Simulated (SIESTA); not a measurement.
Band structure of ZnCu (P1, 2 atoms in the cell).

```xyz
2
Lattice="1.4880 -2.1213 0.0000 1.4880 2.1213 0.0000 0.0000 0.0000 4.1407" Properties=species:S:1:pos:R:3 pbc="T T T"
Zn     1.4732    -0.0182     2.1737
Cu     0.0148     0.0182    -0.1034
```

Level of theory: GGA PBEsol, numerical atomic orbitals DZP, PseudoDojo PBEsol standard norm-conserving potentials (rewritten from UPF to PSML) run with SIESTA 5.4.2.

Settings: XC.functional = GGA; XC.authors = PBEsol; potentials = PseudoDojo PBEsol standard; PAO.BasisSize = DZP; PAO.EnergyShift = 0.01 Ry; MeshCutoff = 300 Ry; kgrid.MonkhorstPack = 11 11 7; OccupationFunction = MP; OccupationMPOrder = 0; ElectronicTemperature = 200 meV; MaxSCFIterations = 150; SCF.Mixer.Method = Pulay; SCF.Mixer.Weight = 0.1; SCF.Mixer.History = 6.

The starting cell comes from a database of computed structures (which also holds hypothetical and non-ambient phases and stackings), without a prior relaxation at this level. Its atoms were displaced at random from the sites of space group no. 65. Spin polarisation is off. Values carry the incompleteness of an atom-centred basis.

Levels in eV from the Fermi level, bands 16 to 21:
```csv
point,16,17,18,19,20,21
Γ,-3.50,-2.53,-2.50,-2.39,-1.53,2.39
X,-3.17,-3.03,-2.88,0.25,0.78,2.41
S,-3.74,-2.79,-2.52,-2.22,-0.73,6.31
R,-2.88,-2.52,-2.28,-2.00,-1.40,1.51
A,-3.52,-2.69,-2.57,2.05,2.30,3.39
Z,-3.51,-3.40,-2.68,-2.51,-2.39,11.83
Y,-2.90,-2.84,-2.03,-1.82,1.79,6.12
X1,-3.17,-3.03,-2.88,0.25,0.78,2.41
A1,-3.52,-2.69,-2.57,2.05,2.30,3.39
T,-3.16,-2.75,-1.83,0.83,1.83,2.27
```

Bands cross the Fermi level along this path, so the cell is metallic at this level.

Higher empty bands are left out: an atom-centred basis made for the valence describes them poorly.
